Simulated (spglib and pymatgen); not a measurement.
```yaml
crystal:
  lattice:
    - [5.05829, 0.00000, 0.00000]
    - [-2.09924, 4.64362, 0.00000]
    - [-0.50432, -0.41550, 9.12546]
  atoms:
    - { symbol: Re, position: [0.13919, 0.86961, 0.75242] }
    - { symbol: Re, position: [0.86081, 0.13039, 0.24758] }
    - { symbol: F, position: [0.82564, 0.58063, 0.65308] }
    - { symbol: F, position: [0.17436, 0.41937, 0.34692] }
    - { symbol: F, position: [0.42899, 0.15953, 0.86403] }
    - { symbol: F, position: [0.57101, 0.84047, 0.13597] }
    - { symbol: F, position: [0.94366, 0.72909, 0.92177] }
    - { symbol: F, position: [0.05634, 0.27091, 0.07823] }
    - { symbol: F, position: [0.21662, 0.15048, 0.61149] }
    - { symbol: F, position: [0.78338, 0.84952, 0.38851] }
    - { symbol: F, position: [0.30297, 0.63493, 0.83809] }
    - { symbol: F, position: [0.69703, 0.36507, 0.16191] }
    - { symbol: F, position: [0.34651, 0.78303, 0.60978] }
    - { symbol: F, position: [0.65349, 0.21697, 0.39022] }
    - { symbol: F, position: [0.88691, 0.05272, 0.77714] }
    - { symbol: F, position: [0.11309, 0.94728, 0.22286] }
```

Question: Give the reciprocal lattice vectors (with 2π) and the volume of the Brillouin zone.

Answer: rows in 1/Å:
```
1.2422  0.5615  0.0942
0.0000  1.3531  0.0616
0.0000  0.0000  0.6885
```

Zone volume 1.157 Å⁻³.

Question: Reduce the Γ-centred 5×5×3 Monkhorst–Pack mesh by symmetry and time reversal: how many points are left?

Answer: 38 of 75.

Coordinates from mp-643265 of the Materials Project (computed, not measured). By spglib and pymatgen, symprec 0.01 Å.
